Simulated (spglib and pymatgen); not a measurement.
ZnGeO3 structure problem

A powder of ZnGeO3 is trigonal.

Simulated powder pattern, Cu Kα, λ = 1.54184 Å (kinematic, ideal powder, no thermal factors, no anomalous dispersion; the 18 strongest lines at most, above 1 %, up to 2θ = 90°):

```csv
2θ (°),I/Imax (%)
18.90,5.8
23.97,26
32.66,100
35.59,85
38.01,12
40.60,13
49.08,38
53.05,6.4
53.31,40
56.35,7.5
62.08,34
63.92,31
65.52,5.1
70.22,7.4
70.87,15
75.35,10
84.56,12
87.87,8.0
```

Q: Assign Miller indices and find the cell.

A: Centring R, a = 5.0454 Å, b = 5.0454 Å, c = 14.0826 Å, α = 90.00°, β = 90.00°, γ = 120.00°. Lines: 18.90° (0003), 23.97° (0 1 -1 2), 32.66° (1 0 -1 4), 35.59° (1 1 -2 0), 38.01° (0 1 -1 5), 40.60° (2 -1 -1 3)+(1 1 -2 3), 49.08° (0 2 -2 4), 53.05° (2 0 -2 5), 53.31° (2 -1 -1 6)+(1 1 -2 6), 56.35° (0 1 -1 8), 62.08° (3 -1 -2 4)+(2 1 -3 4), 63.92° (3 0 -3 0), 65.52° (3 -2 -1 5)+(1 2 -3 5), 70.22° (1 0 -1 10), 70.87° (1 1 -2 9)+(2 -1 -1 9), 75.35° (2 2 -4 0), 84.56° (1 3 -4 4)+(4 -3 -1 4), 87.87° (2 2 -4 6)+(4 -2 -2 6). The structure behind the pattern has space group R-3, hexagonal axes (No. 148); the lines alone need not fix it.

Coordinates from mp-8285 of the Materials Project (computed, not measured). Worked out with spglib and pymatgen to 0.01 Å.
